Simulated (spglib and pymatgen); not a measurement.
```yaml
crystal:
  lattice:
    - [3.24087, 0.00000, 0.00000]
    - [0.00000, 3.24087, 0.00000]
    - [0.00000, 0.00000, 3.24087]
  atoms:
    - { symbol: Sc, position: [0.50000, 0.50000, 0.50000] }
    - { symbol: Cu, position: [0.00000, 0.00000, 0.00000] }
```

Problem. Give the reciprocal lattice vectors (with 2π) and the volume of the Brillouin zone.

Solution. rows in 1/Å:
```
1.9387  0.0000  0.0000
0.0000  1.9387  0.0000
0.0000  0.0000  1.9387
```

Zone volume 7.287 Å⁻³.

Problem. Reduce the Γ-centred 10×10×10 Monkhorst–Pack mesh by symmetry and time reversal: how many points are left?

Solution. 56 of 1000.

Coordinates from mp-1169 of the Materials Project (computed, not measured). Analysis: spglib and pymatgen, 0.01 Å.
